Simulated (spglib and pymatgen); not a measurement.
Ce₂Si₇: one structure

An unreduced description of a crystal follows.

```xyz
9
Lattice="7.0550 0.0000 4.4427 3.5275 -4.9907 -4.4427 3.5275 4.9907 4.4427" Properties=species:S:1:pos:R:3 pbc="T T T"
Ce     6.8515     3.3827     4.6271
Ce     6.8515    -2.5213     0.1844
Si     6.8515    -4.5600    -2.0370
Si     8.1167     0.4307     4.6271
Si    12.6413     0.4307     4.6271
Si     9.0470     4.1005     6.8485
Si     4.6560    -3.2391    -2.0370
Si     5.5195     1.7516     2.4057
Si     8.1835    -0.8902     2.4057
```

**Question.** What is the symmetry of this crystal? Give space group, standard cell and sites.

**Answer.** Orthorhombic, point group mmm, Pearson symbol oS18; the primitive cell holds 9 atoms. Sites, in one of the equivalent choices of origin:

Space group Cmmm (No. 65); a = 7.055 Å, b = 9.981 Å, c = 4.443 Å, α = β = γ = 90.00°

| atom | site | symmetry | x | y | z |
|---|---|---|---|---|---|
| Ce | 4i | m2m | 0.0000 | 0.2957 | 0.0000 |
| Si | 2c | mmm | 0.0000 | 0.5000 | 0.5000 |
| Si | 8q | ..m | 0.1888 | 0.1323 | 0.5000 |
| Si | 4g | 2mm | 0.1793 | 0.0000 | 0.0000 |

The structure is the DFT-relaxed one (GGA, GGA+U or r2SCAN) of Materials Project entry mp-1079241. Worked out with spglib and pymatgen to 0.01 Å.
